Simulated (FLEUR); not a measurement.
**How far to go with the basis cutoff: BaS (Fm-3m, 2 atoms in the cell)**

```xyz
2
Lattice="0.0000 3.2046 3.2046 3.2046 0.0000 3.2046 3.2046 3.2046 0.0000" Properties=species:S:1:pos:R:3 pbc="T T T"
Ba     0.0000     0.0000     0.0000
S      3.2046     3.2046     3.2046
```

Level of theory: PBEsol, all-electron FLAPW (FLEUR), scalar-relativistic valence run with FLEUR.

Base settings: Kmax = 4 1/bohr; GmaxXC = 20 1/bohr; xcFunctional = PBEs; jspins = 1; l_soc = F; mode = hist; fermiSmearingEnergy = 0.00073499 Htr; mesh (inpgen div1-3) = 3 3 3; inpgen gamma flag = false; Gmax = 20 1/bohr.

Moved along: Gmax, GmaxXC.

The second cell is the first with its lattice scaled by 0.98.

The mesh stays at the base's, so the ladder's end is converged at best in this setting alone.

Only quantities that move along the ladder and can be compared are tabulated.

Core times come from one kind of shared machine, to one figure; runs under 30 s give none.

The starting cell has typed, rounded lattice constants, without a prior relaxation at this level. Its lattice was rescaled by up to half a per cent. Values depend on the basis (sphere radii, cutoffs, local orbitals), which need not be converged.

```csv
Kmax,free energy less the last step's (meV/atom),energy of the compressed cell less the first (meV/atom),gap on the mesh (eV),core time / last (rough)
2.37 1/bohr,248.71,-24.47,2.401,–
2.53 1/bohr,128.80,-0.29,2.374,–
2.68 1/bohr,75.73,-9.93,2.384,–
2.83 1/bohr,37.17,0.46,2.386,–
2.97 1/bohr,24.02,-2.87,2.385,–
3.1 1/bohr,14.21,-1.82,2.385,–
3.35 1/bohr,5.88,-0.46,2.385,–
3.58 1/bohr,3.10,-0.13,2.386,0.4
3.79 1/bohr,2.20,-0.31,2.386,0.4
4 1/bohr,1.71,-0.27,2.386,0.3
4.2 1/bohr,1.48,-0.32,2.386,0.8
4.38 1/bohr,1.35,-0.36,2.386,0.6
4.65 1/bohr,1.15,-0.42,2.386,0.8
4.9 1/bohr,0.94,-0.56,2.386,1
5.29 1/bohr,0.00,-1.06,2.385,1
```

Coarsest Kmax that holds the gap on the mesh within 0.01 eV of the last step, with all finer ones: 2.68 1/bohr; the step before is off by 0.012 eV.

State of the energy of the compressed cell less the first at the end of the ladder: still drifting one way, by 0.64 meV/atom over the last two steps, so the last step is no safe reference.

Coarsest Kmax that holds the free energy within 5 meV/atom of the last step, with all finer ones: 3.58 1/bohr, at about 0.4 of the last step's time; the step before is off by 5.9 meV/atom.
